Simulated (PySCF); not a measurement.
Gas-phase reaction: MoO₃ + 3 Cl ⇌ MoO₂Cl₂ + ClO

Computed with PySCF (xtb for GFN2) and rigid-rotor harmonic-oscillator thermochemistry at 1 bar. S°(298 K) at PBE0/def2-TZVP differs from the NASA 1993 table for MoO₃ (+7 J/mol/K); whether the harmonic model or the table's entry is off was not settled. † marks an energy on the PBE0/def2-TZVP geometry and frequencies; other levels use their own. Open shells (unrestricted): Cl (multiplicity 2, electronic degeneracy 6), ClO (multiplicity 2, electronic degeneracy 4); the rest are closed-shell singlets. GFN2 has no spin-polarisation term. Spin-orbit splitting is ignored; it lowers the true energy and changes the entropy of Cl, ClO. B3LYP is the form with VWN-RPA correlation. Mo: scalar-relativistic def2 core potential, no spin-orbit coupling. The harmonic model lacks anharmonicity and excited electronic states, which grow with temperature; levels with a mode under 35 cm⁻¹ are left out. Strong static correlation: MoO₃. Soft modes under 120 cm⁻¹ make the harmonic entropy rough for MoO₂Cl₂.

ΔH° and ΔS° at 298 K: B3LYP/def2-TZVP† -535 kJ, -224 J/K; BLYP/def2-TZVP† -534 kJ, -224 J/K; GFN2-xTB -643 kJ, -221 J/K.

Problem. With the heat capacities included, give log10 K (1 bar) at 800, 1000, 1200, 1600, 2000 K from B3LYP/def2-TZVP†, BLYP/def2-TZVP†, GFN2-xTB.

Solution. 
```tsv
T (K)	B3LYP/def2-TZVP†	BLYP/def2-TZVP†	GFN2-xTB
800	23.2	23.1	30.4
1000	16.2	16.1	22.0
1200	11.5	11.5	16.4
1600	5.7	5.7	9.4
2000	2.2	2.2	5.1
```
